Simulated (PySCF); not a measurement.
Gas-phase reaction: 4 CClF3 = 2 CF2 + 4 F2 + C2Cl4

Computed with PySCF (xtb for GFN2) and rigid-rotor harmonic-oscillator thermochemistry at 1 bar. 'Table' is the NASA 1993 thermochemical table (part measured, part estimated). After a fit of one offset per element over all species, the range-separated, M06-2X, PBE0/def2-QZVP and CCSD(T)/def2-TZVPP enthalpies, where run, lie to one side of the table for CF2 (-21 kJ/mol): a fault of the table's entry, another state or a shared error of the levels is possible; this was not checked at source. † marks an energy on the PBE0/def2-TZVP geometry and frequencies; other levels use their own. MP2 freezes the core. All species are closed-shell singlets. MP2 isn't extrapolated to the basis-set limit; its ΔH°(298 K) is 2618.3 kJ in def2-SVP and 2545.3 kJ in def2-TZVPP. The harmonic model lacks anharmonicity and excited electronic states, which grow with temperature; levels with a mode under 35 cm⁻¹ are left out. Soft modes under 120 cm⁻¹ make the harmonic entropy rough for C2Cl4. The table's entry may be an old estimate for CClF3, CF2, C2Cl4 (not checked at source).

log10 K (1 bar standard state):

```csv
T (K),table,GFN2-xTB,MP2/def2-SVP†,PBE0/def2-QZVP†,PBE0/def2-SVP†
1200,-81.0,-67.5,-88.5,-83.8,-89.3
1400,-65.8,-54.4,-72.3,-68.3,-73.0
1600,-54.4,-44.6,-60.2,-56.7,-60.8
2000,-38.5,-30.9,-43.3,-40.5,-43.7
2500,-25.8,-20.0,-29.8,-27.6,-30.2
```
Ten kJ in ΔG° is worth 0.44 decades in K at 1200 K and 0.21 at 2500 K.
